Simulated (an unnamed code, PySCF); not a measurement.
Dissociation curve of Ga₂, triplet.

- UKS-LDA (SVWN5)/6-31G* = unrestricted LDA (SVWN5)/6-31G*, spherical d (PySCF)
- UKS-BP86/6-31G* = unrestricted BP86/6-31G*, spherical d (PySCF)
- UMP2/3-21G = PySCF with unrestricted MP2 (frozen core)/3-21G
- MRCISD+Q = unnamed code with FIC MRCISD+Q on CASSCF(6,8)/cc-pVTZ, cores with 3d frozen

Energies relative to the lowest point of each curve near equilibrium, in kJ/mol; the last columns give the difference from MRCISD+Q:

| R / Å | UKS-LDA (SVWN5)/6-31G* | UKS-BP86/6-31G* | UMP2/3-21G | MRCISD+Q | UKS-LDA (SVWN5)/6-31G* − MRCISD+Q | UKS-BP86/6-31G* − MRCISD+Q | UMP2/3-21G − MRCISD+Q |
|---|---|---|---|---|---|---|---|
| 2.18 | 23.4 | 44.4 | 45.5 | 51.5 | -28.1 | -7.1 | -6.0 |
| 2.28 | 6.6 | 22.7 | 21.8 | 26.4 | -19.8 | -3.7 | -4.6 |
| 2.45 | 0.0 | 9.2 | 13.2 | 9.4 | -9.4 | -0.2 | 3.8 |
| 2.51 | 2.0 | 8.9 | 10.6 | 8.6 | -6.6 | 0.3 | 2.1 |
| 2.63 | 0.7 | 2.6 | 2.3 | 2.3 | -1.6 | 0.3 | -0.1 |
| 2.70 | 0.4 | 0.5 | 0.3 | 0.3 | 0.2 | 0.2 | 0.1 |
| 2.75 | 1.2 | 0.0 | 0.0 | 0.0 | 1.2 | 0.0 | 0.0 |
| 2.92 | 8.3 | 3.3 | 3.3 | 4.6 | 3.8 | -1.2 | -1.3 |
| 2.98 | 12.0 | 5.8 | 5.7 | 7.6 | 4.3 | -1.8 | -2.0 |
| 3.10 | 20.3 | 12.0 | 11.6 | 15.1 | 5.2 | -3.1 | -3.5 |
| 3.34 | 39.1 | 27.3 | 30.6 | 32.8 | 6.3 | -5.4 | -2.1 |
| 3.70 | 67.7 | 52.1 | 57.2 | 59.2 | 8.5 | -7.1 | -2.0 |
| 4.12 | 96.9 | 78.1 | 74.1 | 83.5 | 13.4 | -5.5 | -9.4 |
| 4.49 | 117.9 | 97.0 | 83.1 | 98.0 | 19.9 | -1.0 | -14.9 |
| 4.91 | 136.5 | 113.9 | 89.6 | — | — | — | — |
| 5.31 | 150.0 | 126.1 | 93.5 | — | — | — | — |
| 5.97 | 165.1 | 139.8 | 97.2 | — | — | — | — |
| 6.63 | 174.1 | 145.5 | 99.0 | — | — | — | — |
| 7.27 | 179.2 | 146.8 | 99.7 | — | — | — | — |
| 8.00 | 182.2 | 147.2 | 100.1 | — | — | — | — |

UKS-LDA (SVWN5)/6-31G* is furthest from MRCISD+Q at 2.18 (-28.1 kJ/mol, below); its mean absolute difference over the points is 9.2 kJ/mol.

UKS-BP86/6-31G* is furthest from MRCISD+Q at 3.70 (-7.1 kJ/mol, below); its mean absolute difference over the points is 2.6 kJ/mol.

UMP2/3-21G is furthest from MRCISD+Q at 4.49 (-14.9 kJ/mol, below); its mean absolute difference over the points is 3.7 kJ/mol.

A dash means that the run gave no value there, or that the column was ended at a point which the program doubted or which failed a test of continuity chosen for this set; such a test can also cut sound points.

The unrestricted determinant behind UMP2/3-21G is spin-contaminated at 2.18 to 2.28 Å (<S²> up to 2.4, against 2.00 for a pure triplet). The natural occupations jump between 2.51 and 2.63 Å in the active space behind MRCISD+Q.
